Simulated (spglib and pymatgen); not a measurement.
An unreduced description of a crystal follows.

```
CELL_PARAMETERS angstrom
      2.93624     4.06336     4.93532
     -5.67991     4.96921    -0.71202
      0.62730   -11.03498    -1.31555
ATOMIC_POSITIONS crystal
  Mn 0.40277 0.48989 0.76026
  Mn 0.90277 0.87291 0.76026
  Mn 0.17619 0.87291 0.26026
  Mn 0.67619 0.48989 0.26026
  Si 0.74961 0.54138 0.76026
  Si 0.32935 0.54138 0.26026
  Si 0.82935 0.82142 0.26026
  Si 0.24961 0.82142 0.76026
  Tb 0.03231 0.24580 0.76026
  Tb 0.53231 0.11700 0.76026
  Tb 0.54665 0.11700 0.26026
  Tb 0.04665 0.24580 0.26026
```

Reduce this cell to its standard setting and name the space group.

Orthorhombic, point group mmm, Pearson symbol oP12; the primitive cell holds 12 atoms. Sites, in one of the equivalent choices of origin:

Space group Pnma (No. 62); a = 7.035 Å, b = 4.116 Å, c = 7.580 Å, α = β = γ = 90.00°

```
atom  site  symmetry       x       y       z
----  ----  --------  ------  ------  ------
Tb      4c       .m.  0.0072  0.2500  0.6856
Mn      4c       .m.  0.1367  0.2500  0.0585
Si      4c       .m.  0.2899  0.2500  0.3900
```

Coordinates from mp-20597 of the Materials Project (computed, not measured). By spglib and pymatgen, symprec 0.01 Å.
